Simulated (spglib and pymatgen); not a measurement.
An unreduced description of a crystal follows.

```
CELL_PARAMETERS angstrom
      0.00000    -2.41870     7.32986
     -2.09466     1.20935     7.32986
     -2.09466    -1.20935    -7.32986
ATOMIC_POSITIONS crystal
  K  0.34713 0.68778 0.71316
  Nd 0.84713 0.18778 0.21316
  S  0.11059 0.45124 0.94970
  S  0.58368 0.92433 0.47661
```

Question: Determine the space group and list the independent atoms.

Answer: Trigonal, point group -3m, Pearson symbol hR4; the primitive cell holds 4 atoms. Sites, in one of the equivalent choices of origin:

Space group R-3m, hexagonal axes (No. 166); a = b = 4.1893 Å, c = 21.9896 Å, α = β = 90.00°, γ = 120.00°

```json
[
 {"atom": "K", "site": "3b", "symmetry": "-3m", "x": "0.0000", "y": "0.0000", "z": "0.5000"},
 {"atom": "Nd", "site": "3a", "symmetry": "-3m", "x": "0.0000", "y": "0.0000", "z": "0.0000"},
 {"atom": "S", "site": "6c", "symmetry": "3m", "x": "0.0000", "y": "0.0000", "z": "0.2635"}
]
```

The structure is the DFT-relaxed one (GGA, GGA+U or r2SCAN) of Materials Project entry mp-1006885. Analysis: spglib and pymatgen, 0.01 Å.
